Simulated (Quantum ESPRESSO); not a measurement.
Field gradients of K₃AsF₆ from the PAW reconstruction of the field gradient on a scalar-relativistic PBE ground state (a modified build of Quantum ESPRESSO, JTH datasets), 22.5 Ha, k-mesh 4×4×4 through Γ:

```xyz
10
Lattice="0.0000 4.6297 4.4922 4.6297 0.0000 4.4922 4.6297 4.6297 0.0000" Properties=species:S:1:pos:R:3 pbc="T T T"
K      2.3148     2.3148     2.2461
K      6.9445     6.9445     6.7383
K      4.6297     4.6297     4.4922
As     0.0000     0.0000     0.0000
F      4.6297     4.6297     2.0382
F      4.6297     4.6297     6.9461
F      2.0790     4.6297     4.4922
F      7.1804     4.6297     4.4922
F      4.6297     2.0790     4.4922
F      4.6297     7.1804     4.4922
```
The cell was made here from a computed Materials Project entry: strained by -2 % along the cube axis and by +1 % across it, atoms relaxed (PBE without dispersion, pw.x of Quantum ESPRESSO, symmetry kept). The parent is K3AsF6 in Fm-3m; whether this form has been observed was not checked. Stability against distortions was not tested.

Vzz is the sum of three terms, each taken along its main axis: the smooth valence density, the ions (nucleus and frozen core) with the augmentation charges of all other spheres, and the all-electron minus smooth density in the atom's own sphere. The split hangs on the datasets.  Cores are frozen. Against all-electron runs on small test molecules, this scheme's |Vzz| missed by +10 % on K, −8 % on As, −6 to +4 % (−29 % in KF) on F.

```
site                    smooth valence density  ions and other spheres  own sphere  Vzz (a.u.)
----------------------  ----------------------  ----------------------  ----------  ----------
K2 (atom 3)                             -0.038                   0.030  (withheld)  (withheld)
As (atom 4)                             -0.026                   0.026  (withheld)  (withheld)
F1 (atoms 5, 6)                         -0.216                   0.343  (withheld)  (withheld)
F2 (atoms 7, 8, 9, 10)                  -0.181                   0.309  (withheld)  (withheld)
```

What belongs in the gaps?


- K2 (atom 3), own sphere: -0.117
- K2 (atom 3), Vzz (a.u.): -0.125
- As (atom 4), own sphere: -0.145
- As (atom 4), Vzz (a.u.): -0.145
- F1 (atoms 5, 6), own sphere: 0.520
- F1 (atoms 5, 6), Vzz (a.u.): 0.647
- F2 (atoms 7, 8, 9, 10), own sphere: 0.546
- F2 (atoms 7, 8, 9, 10), Vzz (a.u.): 0.674
